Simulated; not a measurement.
Input (HF/cc-pV(Q+d)Z):
A basis named .json is the Basis Set Exchange file of that set.

Input for the program:
```yaml
crystal:
  periodic: [false, false, false]
  atoms:
    - {symbol: C, position_ang: [-3.24858299, 0.59461291, -0.77873897]}
    - {symbol: C, position_ang: [-2.38536360, 0.99993777, 0.42770045]}
    - {symbol: C, position_ang: [-1.65768420, -0.14008264, 1.05030952]}
    - {symbol: C, position_ang: [-0.17386300, -0.23905356, 1.05134381]}
    - {symbol: C, position_ang: [0.37787491, -0.71075056, -0.31075964]}
    - {symbol: S, position_ang: [2.18925234, -0.86332128, -0.39181332]}
    - {symbol: C, position_ang: [2.66794839, 0.88475887, -0.36041043]}
    - {symbol: H, position_ang: [-3.78694209, 1.45497719, -1.18215403]}
    - {symbol: H, position_ang: [-2.63403104, 0.17171476, -1.57541823]}
    - {symbol: H, position_ang: [-3.98470176, -0.15906745, -0.49223121]}
    - {symbol: H, position_ang: [-1.67044787, 1.77013738, 0.12205152]}
    - {symbol: H, position_ang: [-3.04262015, 1.47411480, 1.16971401]}
    - {symbol: H, position_ang: [-2.23895654, -0.99233762, 1.38613887]}
    - {symbol: H, position_ang: [0.26283683, 0.73854457, 1.28055702]}
    - {symbol: H, position_ang: [0.17473122, -0.93342674, 1.81816800]}
    - {symbol: H, position_ang: [0.04746697, -0.04535983, -1.11101880]}
    - {symbol: H, position_ang: [-0.00155993, -1.70741867, -0.53971208]}
    - {symbol: H, position_ang: [3.74844097, 0.91761938, -0.49280353]}
    - {symbol: H, position_ang: [2.41885442, 1.35770476, 0.58856867]}
    - {symbol: H, position_ang: [2.19691421, 1.42940147, -1.17951536]}
basis:
  gaussian:
    orbitals: cc-pV_Q+d_Z.json
hamiltonian:
  xc: hf
magnetization: {spin_polarized: true, initial_magnetization: 1}
```

Output:

```
Functional definition: HF
integrals: 2.17 GiB planned
2648 factors; their error is unknown
10.21 GiB of device memory are held for the factors and their scratch space
mean field: 12.79 GiB planned
mean field evaluation 1: about -17202.0423 eV, gradient 3.0e1 eV
mean field evaluation 2: about -17206.9529 eV, gradient 1.2e1 eV
mean field evaluation 4: about -17207.9716 eV, gradient 1.0e0 eV
mean field evaluation 8: about -17207.9896 eV, gradient 1.0e-1 eV
mean field evaluation 16: about -17202.0705 eV, gradient 3.0e1 eV
mean field -17208.00729806 eV, -632.3826041974 hartree, gradient 2.5e-5 eV, S^2 0.765045; 0 other end points of the search recorded, 0 dependent functions left out
reference -17208.00729806 eV, -632.3826041974 hartree; 33, 32 occupied and 751, 752 virtual orbitals, 2648 factors
Total energy: -17208.00729806 eV, -632.3826041974 hartree
```

It need not be the lowest isomer of its formula.
